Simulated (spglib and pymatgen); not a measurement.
# KRb2FeF6 structure problem

```
KRb2FeF6
1.0
    0.00000     4.51496     4.51496
    4.51496     0.00000     4.51496
    4.51496     4.51496     0.00000
K Rb Fe F
1 2 1 6
Cartesian
  4.51496   4.51496   4.51496
  6.77244   6.77244   6.77244
  2.25748   2.25748   2.25748
  0.00000   0.00000   0.00000
  4.51496   7.06591   4.51496
  4.51496   1.96401   4.51496
  1.96401   4.51496   4.51496
  7.06591   4.51496   4.51496
  4.51496   4.51496   7.06591
  4.51496   4.51496   1.96401
```

**Question.** Compute the reciprocal basis b1, b2, b3 (a_i·b_j = 2π δ_ij).

**Answer.** rows in 1/Å:
```
-0.6958   0.6958   0.6958
 0.6958  -0.6958   0.6958
 0.6958   0.6958  -0.6958
```

Zone volume 1.348 Å⁻³.

**Question.** How many irreducible k-points remain of a Γ-centred 10×10×10 mesh, with time reversal?

**Answer.** 47 of 1000.

**Question.** Give a standard band path and its points in this reciprocal basis.

**Answer.** This is not unique; one that fits is the path of Hinuma et al. (seekpath, lattice type cF2): Γ–X, X–U, K–Γ, Γ–L, L–W, W–X.

| point | k1 | k2 | k3 |
|---|---|---|---|
| Γ | 0.0000 | 0.0000 | 0.0000 |
| X | 0.5000 | 0.0000 | 0.5000 |
| U | 0.6250 | 0.2500 | 0.6250 |
| K | 0.3750 | 0.3750 | 0.7500 |
| L | 0.5000 | 0.5000 | 0.5000 |
| W | 0.5000 | 0.2500 | 0.7500 |

Coordinates from mp-561067 of the Materials Project (computed, not measured). (spglib and pymatgen; tolerance 0.01 Å.)
